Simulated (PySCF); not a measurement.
Gas-phase reaction: 2 SiI4 + 3 SiH2 ⇌ 3 SiI2 + 2 SiH3I

Computed with PySCF (xtb for GFN2) and rigid-rotor harmonic-oscillator thermochemistry at 1 bar. † marks an energy on the PBE0/def2-TZVP geometry and frequencies; other levels use their own. CCSD(T) freezes the core. All species are closed-shell singlets. B3LYP is the form with VWN-RPA correlation. I: scalar-relativistic def2 core potential, no spin-orbit coupling. CCSD(T) isn't extrapolated to the basis-set limit. The harmonic model lacks anharmonicity and excited electronic states, which grow with temperature; levels with a mode under 35 cm⁻¹ are left out. Soft modes under 120 cm⁻¹ make the harmonic entropy rough for SiI4, SiI2.

ΔH° and ΔS° at 298 K: B3LYP/def2-TZVP† -367 kJ, 55 J/K; BLYP/def2-TZVP† -391 kJ, 55 J/K; CCSD(T)/def2-SVP† -311 kJ, 55 J/K; GFN2-xTB -453 kJ, 52 J/K; HF/def2-TZVP† -317 kJ, 55 J/K.

**Question.** With the heat capacities included, give log10 K (1 bar) at 500, 600, 800, 1000, 1200 K from B3LYP/def2-TZVP†, BLYP/def2-TZVP†, CCSD(T)/def2-SVP†, GFN2-xTB, HF/def2-TZVP†.

**Answer.** 
| T (K) | B3LYP/def2-TZVP† | BLYP/def2-TZVP† | CCSD(T)/def2-SVP† | GFN2-xTB | HF/def2-TZVP† |
|---|---|---|---|---|---|
| 500 | 41.1 | 43.6 | 35.2 | 49.9 | 35.8 |
| 600 | 34.6 | 36.7 | 29.7 | 41.9 | 30.2 |
| 800 | 26.4 | 28.0 | 22.8 | 31.9 | 23.2 |
| 1000 | 21.5 | 22.8 | 18.6 | 25.9 | 18.9 |
| 1200 | 18.2 | 19.3 | 15.8 | 21.9 | 16.0 |
